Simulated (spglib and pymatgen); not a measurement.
## Nb₆Sn₅ in Immm

Space group Immm (No. 71); a = 5.6761 Å, b = 9.2847 Å, c = 16.9280 Å, α = 90.00°, β = 90.00°, γ = 90.00°

```tsv
atom	site	symmetry	x	y	z
Nb	4i	mm2	0.0000	0.0000	0.3459
Nb	4e	2mm	0.2415	0.0000	0.0000
Nb	8k	-1	0.2500	0.2500	0.2500
Nb	8l	m..	0.0000	0.2709	0.0843
Sn	4i	mm2	0.0000	0.0000	0.1676
Sn	4j	mm2	0.0000	0.5000	0.2054
Sn	4f	2mm	0.2445	0.0000	0.5000
Sn	8l	m..	0.0000	0.3068	0.3960
```

Task: Expand the sites to the full conventional cell.

Result: 44 atoms, in fractional coordinates:

```
atom       x       y       z
----  ------  ------  ------
Nb    0.0000  0.0000  0.3459
Nb    0.0000  0.0000  0.6541
Nb    0.5000  0.5000  0.1541
Nb    0.5000  0.5000  0.8459
Nb    0.2415  0.0000  0.0000
Nb    0.2585  0.5000  0.5000
Nb    0.7415  0.5000  0.5000
Nb    0.7585  0.0000  0.0000
Nb    0.2500  0.2500  0.2500
Nb    0.2500  0.2500  0.7500
Nb    0.2500  0.7500  0.2500
Nb    0.2500  0.7500  0.7500
Nb    0.7500  0.2500  0.2500
Nb    0.7500  0.2500  0.7500
Nb    0.7500  0.7500  0.2500
Nb    0.7500  0.7500  0.7500
Nb    0.0000  0.2709  0.0843
Nb    0.0000  0.2709  0.9157
Nb    0.0000  0.7291  0.0843
Nb    0.0000  0.7291  0.9157
Nb    0.5000  0.2291  0.4157
Nb    0.5000  0.2291  0.5843
Nb    0.5000  0.7709  0.4157
Nb    0.5000  0.7709  0.5843
Sn    0.0000  0.0000  0.1676
Sn    0.0000  0.0000  0.8324
Sn    0.5000  0.5000  0.3324
Sn    0.5000  0.5000  0.6676
Sn    0.0000  0.5000  0.2054
Sn    0.0000  0.5000  0.7946
Sn    0.5000  0.0000  0.2946
Sn    0.5000  0.0000  0.7054
Sn    0.2445  0.0000  0.5000
Sn    0.2555  0.5000  0.0000
Sn    0.7445  0.5000  0.0000
Sn    0.7555  0.0000  0.5000
Sn    0.0000  0.3068  0.3960
Sn    0.0000  0.3068  0.6040
Sn    0.0000  0.6932  0.3960
Sn    0.0000  0.6932  0.6040
Sn    0.5000  0.1932  0.1040
Sn    0.5000  0.1932  0.8960
Sn    0.5000  0.8068  0.1040
Sn    0.5000  0.8068  0.8960
```

The structure is the DFT-relaxed one (GGA, GGA+U or r2SCAN) of Materials Project entry mp-1192223. (spglib and pymatgen; tolerance 0.01 Å.)
